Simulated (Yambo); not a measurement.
Material: Ba2PCl (space group R-3m, No. 166) under isotropic strain of -3 % on all lattice vectors; a = b = c = 7.665 Å, α = β = γ = 33.74° (4 atoms in the cell). The PBEsol cell relaxed from Materials Project entry mp-27869 was given an isotropic strain of -3 % on all lattice vectors, and the atoms were relaxed again.

With PBEsol (Quantum ESPRESSO, PseudoDojo norm-conserving, 58 Ry, no spin-orbit coupling), the gap between the mesh's edge points (F → F) is 0.752 eV.

**Question.** By how much does one-shot G0W0 (Yambo; 4×4×4 Γ-centred k mesh, 146 bands and a 6 Ry block in the screening, 146 bands in G with the Bruneval-Gonze terminator, plasmon pole fitted at 27.2 eV) open this gap, and what gap results?

**Answer.** The correction is 0.940 eV, giving 1.692 eV, 2.2 times the PBEsol value.  Convergence of the G0W0 settings was not tested.
